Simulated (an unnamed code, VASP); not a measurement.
## Cross-check of H2C5 (armchair C ribbon N=5 H edges) between VASP and the unnamed code

Wanted: the spread between two codes on one cell, functional and k mesh. The cell is taken from a series of runs on this material, whose earlier steps may have relaxed, scaled, displaced or heated it; both programs get it as it stands.

Program: the unnamed code. Level of theory: plane waves, with VASP 6.6.1 beside it; HSE06. Results are calculated unless marked as measured.

## (1) Set-up

The cell holds 14 atoms: 10 C and 4 H. Its edges and angles: a = 13.772 Å, b = 7.000 Å, c = 4.312 Å, α = 90.0°, β = 90.0°, γ = 90.0°. Vacuum lies along a and b. The structure's axis is c.

## (2) the unnamed code: single point, HSE06

The unnamed code runs on its default PAW (the set named soft_2) files.

A single point takes one fixed geometry, so differences don't come from the geometry; what else differs is listed under the comparison.

Input file input.yaml:

```yaml
crystal:
  lattice:
    - [13.772, 0.0, 0.0]
    - [0.0, 7.0, 0.0]
    - [0.0, 0.0, 4.3124685129]
  atoms:
    - { symbol: C, position: [0.322995688, 0.5, 0.007723664] }
    - { symbol: C, position: [0.500011569, 0.5, 0.999749518] }
    - { symbol: C, position: [0.67702745, 0.5, 0.007723664] }
    - { symbol: C, position: [0.322995688, 0.5, 0.325609669] }
    - { symbol: C, position: [0.500011569, 0.5, 0.333583815] }
    - { symbol: C, position: [0.67702745, 0.5, 0.325609669] }
    - { symbol: H, position: [0.25330535, 0.5, 0.444400075] }
    - { symbol: H, position: [0.746717788, 0.5, 0.444400075] }
    - { symbol: C, position: [0.410350941, 0.5, 0.500138028] }
    - { symbol: C, position: [0.589672197, 0.5, 0.500138028] }
    - { symbol: C, position: [0.410350941, 0.5, 0.833195305] }
    - { symbol: C, position: [0.589672197, 0.5, 0.833195305] }
    - { symbol: H, position: [0.25330535, 0.5, 0.888933259] }
    - { symbol: H, position: [0.746717788, 0.5, 0.888933259] }
kpoints:
  mp_grid: { grid: [1, 1, 7] }
scf:
  occupations: { method: fermi_dirac, width: 0.05 }
hamiltonian:
  xc: hse06
```

Command:

```bash
> dft run input.yaml --threads 8 --pin off --max-ram 16384MiB --backend cpu --events-out ev --progress --plain --runs-dir out
```

Numbers of over 12 decimals in the logs are rounded to 6 here.

The program printed:

```text
exact exchange: scf.exx.singularity resolves to wigner_seitz, which cuts the screened interaction at the faces of the exchange supercell's Wigner-Seitz cell, so that each pair interacts once, at the shortest of its separations (the periodic images that this leaves out come, for a point-like exchange hole, to about 0.041 eV on a filled level). The cut falls within the interaction's reach, and what an exchange supercel [...]
Engine: dft, x86_64-unknown-linux-gnu
Pseudopotentials: kind: paw
Pseudopotential: C, paw, valence charge 4, recommended cutoff 420 eV (normal), C.paw
Pseudopotential: H, paw, valence charge 1, recommended cutoff 420 eV (normal), H.paw
Functional definition: HSE06
  parameter a = 0.25
  parameter omega = 0.11/bohr
  exchange = pbe_x - a*pbe_x_sr(omega) + a*exact_x_sr(omega)
  correlation = pbe_c
Crystal: 14 atoms, lattice volume = 415.739 Å³
Basis set: ecut = 420 eV, 8175 PW (Γ)
Bands: 36, of which v1, the nominal top of the filled ones, is band 22 counted from 1 (21 counted from 0)
Symmetry: 8 space group operations
Space group: Pmmm (ITA 47), of the structure as read, at distance tolerance 7.5e-5 Å
k-points: 4 of 7
Non-local potential: C, projectors of the file, l = 0: 2, l = 1: 2, l = 2: 1
Non-local potential: H, projectors of the file, l = 0: 2, l = 1: 1
PAW form: soft (Blöchl's): semilocal exchange-correlation on the pseudo side does not see the compensation charge
PAW frozen core: C, regenerated for the run's functional, and the local potential with it (the file was generated under x = pbe(κ = 0.804, μ = 0.219515), c = pbe(β = 0.066725))
PAW one-centre angular grid: C, 110 points (default); XC on 64 Gauss nodes
PAW one-centre angular grid: H, 110 points (default); XC on 64 Gauss nodes
Initial density: superposition of atomic densities (neutral atoms: chi_scale 0, normalization atom), corrected by the library's trained network
Initial wavefunctions: pseudopotential atomic-orbital guess
Functional: x = pbe(κ = 0.804, μ = 0.219515), c = pbe(β = 0.066725), warm-up for x = pbe(κ = 0.804, μ = 0.219515) + 0.25 (exact − pbe) at short range (hse, ω = 0.207870 Å⁻¹), c = pbe(β = 0.066725); HSE06 as pw.x's `hse` composes it (authors' and Libxc's form: `xc: wpbeh`)
SCF iter   1: F=—  HF=-2572.573117 eV  |F-HF|=—  |Δ(HF+E_count)|=         —  Δρ=2.59e-3  dr2=8.58e-2  ethr=1.77e-3  ⟨swp⟩=11.2  Hψ=856  notcnv=0
preconditioner: auto → none  [insulator: Δε(μ)=0.403 eV  Ē_g=13.753 eV  σ=0.050 eV  W_gap=0.97  n_scr=50 (ndim 8)  ℏωp=12.1 eV  f_vac=0.655  D(μ)=0.20/eV (n_scr^D=0)]
SCF iter   2: F=—  HF=-2572.562291 eV  |F-HF|=—  |Δ(HF+E_count)|=   1.08e-2  Δρ=2.28e-3  dr2=4.34e-2  ethr=1.95e-4  ⟨swp⟩=5.2  Hψ=428  notcnv=0  defer=1
iter 3 solved again at ethr=6.20e-6 eV; its pass at ethr=9.87e-5 eV (dr2=2.73e-3 eV) is discarded
SCF iter   3: F=—  HF=-2572.553084 eV  |F-HF|=—  |Δ(HF+E_count)|=   9.21e-3  Δρ=8.87e-4  dr2=2.76e-3  ethr=6.20e-6  ⟨swp⟩=2.0  Hψ=579  notcnv=0
SCF iter   4: F=—  HF=-2572.554294 eV  |F-HF|=—  |Δ(HF+E_count)|=   1.21e-3  Δρ=2.57e-4  dr2=2.30e-4  ethr=6.20e-6  ⟨swp⟩=4.0  Hψ=317  notcnv=0
SCF iter   5: F=-2572.554733 eV  HF=-2572.554697 eV  |F-HF|=3.63e-5  |Δ(HF+E_count)|=   4.03e-4  Δρ=5.88e-5  dr2=1.18e-5  ethr=5.23e-7  ⟨swp⟩=4.5  Hψ=348  notcnv=0
SCF 1 stopped early in 5 iterations: F = -2572.554733 eV  dr2 = 1.18e-5
  greatest PAW one-centre occupation: 0.677 electrons in one spin orbital (limit 2), on the C atom at site 5 (counted from 0), in its partial waves of l = 0
Initial density: handed on by an earlier stage of this run
Initial wavefunctions: those handed on with the density
Functional: x = pbe(κ = 0.804, μ = 0.219515) + 0.25 (exact − pbe) at short range (hse, ω = 0.207870 Å⁻¹), c = pbe(β = 0.066725); HSE06 as pw.x's `hse` composes it (authors' and Libxc's form: `xc: wpbeh`)
Exchange kernel: α = 0.2500, screened, ω = 0.2079 Å⁻¹, Wigner–Seitz truncation, v(0) = 890.5784 eV·Å³, q-mesh 1×1×7, nearest image of the exchange supercell L = 7.00 Å, pair-density grid 96×45×30, without the augmentation charges, whose exchange is taken in its separable form by FFT convolution over the k-point mesh (the finest that the files' search goes to), smooth part of the exact exchange by density-matrix convolution
Frozen-core exchange: fock
SCF iter   1: F=—  HF=-2572.618370 eV  |F-HF|=—  |Δ(HF+E_count)|=         —  Δρ=3.91e-3  dr2=3.38e-2  ethr=2.69e-7  ⟨swp⟩=14.8  Hψ=981  notcnv=1
preconditioner: auto → none  [insulator: Δε(μ)=0.617 eV  Ē_g=15.130 eV  σ=0.050 eV  W_gap=1.00  n_scr=50 (ndim 8)  ℏωp=12.0 eV  f_vac=0.660  D(μ)=0.02/eV (n_scr^D=0)]
SCF iter   2: F=—  HF=-2572.605721 eV  |F-HF|=—  |Δ(HF+E_count)|=   1.26e-2  Δρ=1.56e-3  dr2=4.71e-3  ethr=2.69e-7  ⟨swp⟩=5.0  Hψ=463  notcnv=0
SCF iter   3: F=—  HF=-2572.613875 eV  |F-HF|=—  |Δ(HF+E_count)|=   8.15e-3  Δρ=4.99e-4  dr2=4.62e-4  ethr=2.69e-7  ⟨swp⟩=5.5  Hψ=496  notcnv=0
SCF iter   4: F=—  HF=-2572.613804 eV  |F-HF|=—  |Δ(HF+E_count)|=   7.09e-5  Δρ=8.56e-5  dr2=2.61e-5  ethr=2.69e-7  ⟨swp⟩=3.0  Hψ=367  notcnv=0
SCF iter   5: F=—  HF=-2572.613968 eV  |F-HF|=—  |Δ(HF+E_count)|=   1.64e-4  Δρ=5.68e-5  dr2=1.64e-5  ethr=2.54e-8  ⟨swp⟩=5.8  Hψ=471  notcnv=0
SCF iter   6: F=-2572.613963 eV  HF=-2572.613964 eV  |F-HF|=6.87e-7  |Δ(HF+E_count)|=   4.62e-6  Δρ=1.30e-5  dr2=1.34e-6  ethr=2.54e-8  ⟨swp⟩=3.0  Hψ=323  notcnv=0
SCF 2 stopped early in 6 iterations: F = -2572.613963 eV  dr2 = 1.34e-6
  greatest PAW one-centre occupation: 0.680 electrons in one spin orbital (limit 2), on the C atom at site 5 (counted from 0), in its partial waves of l = 0
hybrid outer 1: dexx = +1.128e-2 eV, tail = 4.45e-5 eV
Exchange kernel: α = 0.2500, screened, ω = 0.2079 Å⁻¹, Wigner–Seitz truncation, v(0) = 890.5784 eV·Å³, q-mesh 1×1×7, nearest image of the exchange supercell L = 7.00 Å, pair-density grid 96×45×30, without the augmentation charges, whose exchange is taken in its separable form by FFT convolution over the k-point mesh (the finest that the files' search goes to), smooth part of the exact exchange by density-matrix convolution
Frozen-core exchange: fock
SCF iter   1: F=—  HF=-2572.614256 eV  |F-HF|=—  |Δ(HF+E_count)|=         —  Δρ=2.71e-5  dr2=1.80e-6  ethr=5.06e-7  ⟨swp⟩=6.5  Hψ=429  notcnv=0
preconditioner: auto → none  [insulator: Δε(μ)=0.645 eV  Ē_g=15.181 eV  σ=0.050 eV  W_gap=1.00  n_scr=50 (ndim 8)  ℏωp=12.0 eV  f_vac=0.661  D(μ)=0.02/eV (n_scr^D=0)]
iter 2 solved again at ethr=1.53e-10 eV; its pass at ethr=3.09e-9 eV (dr2=6.72e-8 eV) is discarded
SCF iter   2: F=—  HF=-2572.614256 eV  |F-HF|=—  |Δ(HF+E_count)|=   3.30e-7  Δρ=6.35e-6  dr2=1.22e-7  ethr=1.53e-10  ⟨swp⟩=3.8  Hψ=574  notcnv=0  defer=1
SCF iter   3: F=-2572.614256 eV  HF=-2572.614256 eV  |F-HF|=7.74e-9  |Δ(HF+E_count)|=   4.27e-7  Δρ=2.14e-6  dr2=1.42e-8  ethr=1.53e-10  ⟨swp⟩=4.2  Hψ=356  notcnv=0  defer=2
SCF 3 converged in 3 iterations: F = -2572.614256 eV  dr2 = 1.42e-8
hybrid outer 2: dexx = +7.436e-7 eV, tail = 4.69e-8 eV, Δε = 1.62e-3 eV (about 5.32e-5 eV left of the loop's levels)
hybrid SCF converged: 2 outer / 9 inner (+5 warm-up), last move |dexx| = 7.44e-7 eV, tail = 4.69e-8 eV
Stability not checked: this state was not tested for a lower state beside it, because the functional holds exact exchange (a hybrid, or Hartree-Fock), whose exchange loop this test does not read (fock_operator; see scf.lower_state_search)
Free energy (F): -2572.614256 eV
Frozen-core exchange: fock
Harris-Foulkes:  -2572.614256 eV  (|F-HF|=7.74e-9)
Internal energy: -2572.613922 eV  (E = F + TS)
E sigma→0 (E₀):  -2572.614089 eV
Entropy (-TS):   -0.000334 eV (-0.024 meV/atom)
Fermi energy:    -1.372674 eV
--- Per-component energies (eV) ---
  E_band       = -508.178865
  E_kinetic    = 957.161493
  E_local      = -7780.346146  (includes V_loc(G=0)·N_el)
  E_nonlocal   = 274.892771
  E_hartree    = 3404.575410
  E_xc         = -416.182085
  E_vxc        = -511.317157  (∫ρ·V_xc dr)
  E_exx        = -96.893080  (= α·E_x^exact, valence–valence)
  E_paw        = -995.841336  (= ΣΔE_a)
  E_vpaw       = -63.934474  (= ΣTr[D̂ρ^β])
  E_aug_tail   = -0.005377  (compensation charges beyond the density's cutoff)
  E_ewald      = 2080.196609
  E_core_change = -0.172182  (= ΣΔE_core)
  E_smearing   = -0.000334  (= −TS)
  E_closure    = 0.000000  (closes the sum)
  Σ components = -2572.614256   (vs F -2572.614256, Δ=0.00e0)
--- Band table (eV) ---
  k-point 0: bands = [... 18 lower, -5.7577, -4.7946, -3.4273, -1.6955, -1.0498, 0.3447]
  k-point 1: bands = [... 18 lower, -6.0263, -4.7525, -4.2070, -2.7949, -0.0217, 1.2669]
  k-point 2: bands = [... 18 lower, -6.6913, -5.6486, -4.5602, -4.1135, 1.1576, 1.4854]
  k-point 3: bands = [... 18 lower, -6.9456, -6.3542, -5.2638, -4.4390, 1.0627, 2.2806]
  guard bands above this table: 12 of the run's 36 bands. The solve was not asked for them (output.publish_guard_bands: true or output.eigenvalues: true publishes all)
```

The job ended after 9 s (8 threads of AMD EPYC 9R45 (Zen 5), shared host).

## (3) VASP: single point, HSE06

The same cell, functional, mesh and smearing now go to VASP, with its own data sets.

Lines of VASP's logs that name or quote its potential files are left out.

The run reads the wave functions of an earlier VASP run, which isn't shown here.

Input file INCAR:

```
SYSTEM = H2C5
PREC = Accurate
ENCUT = 520
EDIFF = 1E-06
NELM = 100
ISMEAR = -1
SIGMA = 0.05
LREAL = .FALSE.
ALGO = Normal
LHFCALC = .TRUE.
AEXX = 0.25
GGA = PE
HFSCREEN = 0.208
LASPH = .TRUE.
NBANDS = 36
PRECFOCK = Fast
LORBIT = 11
LWAVE = .FALSE.
LCHARG = .FALSE.
ISIF = 2
```

Input file POSCAR:

```
H2C5
1.0
   13.7720000000      0.0000000000      0.0000000000
    0.0000000000      7.0000000000      0.0000000000
    0.0000000000      0.0000000000      4.3124685129
C H
10 4
Direct
    0.3229956880      0.5000000000      0.0077236640
    0.5000115690      0.5000000000      0.9997495180
    0.6770274500      0.5000000000      0.0077236640
    0.3229956880      0.5000000000      0.3256096690
    0.5000115690      0.5000000000      0.3335838150
    0.6770274500      0.5000000000      0.3256096690
    0.4103509410      0.5000000000      0.5001380280
    0.5896721970      0.5000000000      0.5001380280
    0.4103509410      0.5000000000      0.8331953050
    0.5896721970      0.5000000000      0.8331953050
    0.2533053500      0.5000000000      0.4444000750
    0.7467177880      0.5000000000      0.4444000750
    0.2533053500      0.5000000000      0.8889332590
    0.7467177880      0.5000000000      0.8889332590
```

Input file KPOINTS:

```
Automatic mesh
0
Gamma
1 1 7
0 0 0
```

PAW data sets: C and H (PBE family, release 64).

Command:

```bash
> export OMP_NUM_THREADS=3
> mpirun -np 1 vasp_std
```

The program printed:

```text
[banner, memory and clock lines left out]
running    1 mpi-ranks, on    1 nodes
 distrk:  each k-point on    1 cores,    1 groups
 distr:  one band on    1 cores,    1 groups
 Offloading initialized ...    1 GPUs detected
 POSCAR found type information on POSCAR C H
 POSCAR found :  2 types and      14 ions
 LDA part: xc-table for (Slater+PW92), standard interpolation
 found WAVECAR, reading the header
 POSCAR, INCAR and KPOINTS ok, starting setup
 FFT: planning ... GRIDC
 FFT: planning ... GRID_SOFT
 FFT: planning ... GRID
 reading WAVECAR
 the WAVECAR file was read successfully
 initial charge from wavefunction
 entering main loop
       N       E                     dE             d eps       ncg     rms          rms(c)
DAV:   1    -0.121106737161E+03   -0.12111E+03   -0.13331E+00   316   0.584E+00    0.155E+00
DAV:   2    -0.121108328006E+03   -0.15908E-02   -0.21300E-02   336   0.662E-01    0.100E+00
DAV:   3    -0.121104666842E+03    0.36612E-02   -0.43378E-03   364   0.304E-01    0.553E-01
DAV:   4    -0.121103688331E+03    0.97851E-03   -0.11782E-03   332   0.156E-01    0.296E-01
DAV:   5    -0.121103372115E+03    0.31622E-03   -0.22441E-04   364   0.708E-02    0.159E-01
DAV:   6    -0.121103249955E+03    0.12216E-03   -0.51416E-05   332   0.359E-02    0.877E-02
DAV:   7    -0.121103210511E+03    0.39444E-04   -0.20480E-05   344   0.230E-02    0.483E-02
DAV:   8    -0.121103211588E+03   -0.10774E-05   -0.93843E-06   328   0.152E-02    0.269E-02
DAV:   9    -0.121103228443E+03   -0.16855E-04   -0.44108E-06   308   0.102E-02    0.159E-02
DAV:  10    -0.121103251916E+03   -0.23472E-04   -0.24565E-06   292   0.754E-03    0.967E-03
DAV:  11    -0.121103277242E+03   -0.25326E-04   -0.14751E-06   268   0.579E-03    0.646E-03
DAV:  12    -0.121103307105E+03   -0.29863E-04   -0.11411E-06   256   0.488E-03    0.485E-03
DAV:  13    -0.121103335451E+03   -0.28346E-04   -0.83597E-07   248   0.411E-03    0.400E-03
DAV:  14    -0.121103361951E+03   -0.26500E-04   -0.64421E-07   248   0.354E-03    0.349E-03
[...]
DAV:  35    -0.121103578494E+03   -0.21760E-05   -0.15641E-08   212   0.494E-04    0.477E-04
DAV:  36    -0.121103580382E+03   -0.18876E-05   -0.13427E-08   224   0.451E-04    0.435E-04
DAV:  37    -0.121103582033E+03   -0.16514E-05   -0.11554E-08   216   0.417E-04    0.398E-04
DAV:  38    -0.121103583471E+03   -0.14379E-05   -0.10053E-08   220   0.385E-04    0.363E-04
DAV:  39    -0.121103584719E+03   -0.12479E-05   -0.85037E-09   216   0.354E-04    0.332E-04
DAV:  40    -0.121103585878E+03   -0.11587E-05   -0.74959E-09   220   0.338E-04    0.303E-04
DAV:  41    -0.121103586908E+03   -0.10307E-05   -0.64140E-09   216   0.317E-04    0.277E-04
DAV:  42    -0.121103587785E+03   -0.87685E-06   -0.54326E-09   220   0.289E-04
   1 F= -.12110359E+03 E0= -.12110338E+03  d E =-.423179E-03
```

Hardware: 1 × NVIDIA H100 80GB HBM3 (shared with other runs) with 1 MPI rank × 3 threads of AMD EPYC 7R13 (Zen 3), shared host.

(Continued in part 2 of 2.)

[Lines on the potential files, build, host, timing and source positions are cut from VASP's logs without a mark.]

[Logs are printed without paths, hosts, clocks, repeated set-up lines and the standing remarks that a program may print on its own settings, such as how far it seeks lower states.]

[Hosts, paths, dates, database ids (printed as entryN), source tags and the programs' standing remarks are cut or masked in the printed files.]

[VASP runs that did not converge can be left out without a line of their own.]
